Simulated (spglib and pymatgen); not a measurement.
CsTcO4: orthorhombic, a = 5.6642 Å, b = 5.9748 Å, c = 14.2545 Å, α = 90.00°, β = 90.00°, γ = 90.00°.

### Question
Give the spacings of the planes (100) and (-1 3 0) and the angle between them.

### Answer
d(100) = 5.664 Å, d(-1 3 0) = 1.879 Å, angle between normals 109.4°; both lie in the zone [001].

### Question
Compute d for (102) and (111) and their interplanar angle.

### Answer
d(102) = 4.434 Å, d(111) = 3.950 Å, angle between normals 44.1°; both lie in the zone [-2 1 1].

### Question
Compute d for (122) and (2 1 -2) and their interplanar angle.

### Answer
d(122) = 2.478 Å, d(2 1 -2) = 2.409 Å, angle between normals 53.9°; both lie in the zone [-2 2 -1].

Coordinates from mp-27250 of the Materials Project (computed, not measured). (spglib and pymatgen; tolerance 0.01 Å.)
